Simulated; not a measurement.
Spin states of [Al(Me)2(OSiH3)]+, started from a rough parent molecule geometry. Each multiplicity (2, 4) was relaxed separately from this start (or a copy with other small noise):

```xyz
14

Al     0.1011     0.5019     0.3016
C      1.6467     1.6602    -0.2461
H      2.5909     1.1809    -0.0272
H      1.5673     2.6327     0.2441
H      1.6309     1.8788    -1.3579
C     -1.1701     0.7806     1.7962
H     -1.8057    -0.0885     1.9510
H     -1.7845     1.6180     1.6511
H     -0.6273     0.9584     2.7667
O     -0.1945    -0.8907    -0.6150
Si    -0.4227    -2.2949    -1.4722
H     -1.6605    -2.8689    -0.9390
H      0.6791    -3.1637    -1.1994
H     -0.5505    -1.9048    -2.8540
```

Charge 1. Energies are electronic, without zero-point terms. Only these multiplicities were tried. The multiplicity alone is fixed; the spatial state is the one that the search reached.

Which multiplicity is lowest with PBE/def2-TZVP (unrestricted), and by how much?

Doublet < quartet. The doublet lies lowest; the quartet follows 85.8 kcal/mol above it.

| state | ΔE (kcal/mol) | <S²> | point group | bonding | Hessian |
|---|---|---|---|---|---|
| doublet | 0.0 | 0.75 | C1 | same bonds, trigonal planar | very flat minimum (lowest mode 13 cm⁻¹; its symmetry is not resolved) |
| quartet | 85.8 | 3.76 | Cs | same bonds, pyramidal, angles summing to 285° | minimum |

- doublet: distances Al1–C2 2.015 Å, Al1–C6 2.012 Å, Al1–O10 1.678 Å; angles at Al1 118, 120, 122°.
- quartet: distances Al1–C2 2.244 Å, Al1–C6 2.244 Å, Al1–O10 1.755 Å; angles at Al1 92, 97, 97°.
